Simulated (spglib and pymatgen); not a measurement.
Ba₈Ce₃(SbO₆)₄: a form to analyse

Input:

```xyz
39
Lattice="-4.2874 4.2874 8.6162 4.2874 -4.2874 8.6162 4.2874 4.2874 -8.6162" Properties=species:S:1:pos:R:3 pbc="T T T"
Ba     1.9688     1.9688     2.0024
Ba     2.3187     2.3187     6.6138
Ba     6.6061     1.9688     2.0024
Ba    -2.3187     2.3187     6.6138
Ba     2.3187     2.3187    10.6186
Ba     1.9688     1.9688    -2.0024
Ba     1.9688     6.6061     2.0024
Ba     2.3187    -2.3187     6.6138
Ce     0.0000     4.2874     4.3081
Ce     4.2874     0.0000     4.3081
Ce     0.0000     0.0000     8.6162
Sb     0.0000     0.0000    12.8330
Sb     0.0000     0.0000     4.3994
Sb     4.2874     0.0000     0.0000
Sb     0.0000     4.2874     0.0000
O      2.0537     4.2874     0.0000
O      2.2338     0.0000     8.6162
O      4.2874     2.0537     0.0000
O      0.0000     2.2338     8.6162
O      0.0000     0.0000     6.3915
O      0.0000     0.0000    10.8409
O      2.0485     0.0000    12.8588
O      2.2389     4.2874    -4.2426
O      0.0000     2.0485    12.8588
O      4.2874     2.2389    -4.2426
O      2.2389     4.2874     4.2426
O      2.0485     0.0000     4.3736
O      4.2874     2.2389     4.2426
O      0.0000     2.0485     4.3736
O      4.2874     0.0000     6.5518
O      0.0000     4.2874     2.0644
O      0.0000     4.2874     6.5518
O      4.2874     0.0000     2.0644
O      0.0000     2.3367     0.0000
O      0.0000     6.2382     0.0000
O      6.2382     0.0000     0.0000
O      2.3367     0.0000     0.0000
O      0.0000     0.0000     2.4298
O      0.0000     0.0000    14.8027
```

### Question
Find the space group, the conventional cell and the occupied Wyckoff positions.

### Answer
Tetragonal, point group 4/mmm, Pearson symbol tI78; the primitive cell holds 39 atoms. Sites, in one of the equivalent choices of origin:

Space group I4/mmm (No. 139); a = 8.575 Å, b = 8.575 Å, c = 17.232 Å, α = 90.00°, β = 90.00°, γ = 90.00°

```csv
atom,site,symmetry,x,y,z
Ba,16m,..m,0.2296,0.2296,0.1162
Ce,4d,-4m2,0.0000,0.5000,0.2500
Ce,2b,4/mmm,0.0000,0.0000,0.5000
Sb,4e,4mm,0.0000,0.0000,0.2553
Sb,4c,mmm.,0.0000,0.5000,0.0000
O,8j,m2m.,0.2395,0.5000,0.0000
O,4e,4mm,0.0000,0.0000,0.3709
O,16n,.m.,0.0000,0.2389,0.2538
O,8g,2mm.,0.0000,0.5000,0.1198
O,8i,m2m.,0.0000,0.2725,0.0000
O,4e,4mm,0.0000,0.0000,0.1410
```

Structure: Materials Project mp-561045, relaxed with DFT. By spglib and pymatgen, symprec 0.01 Å.
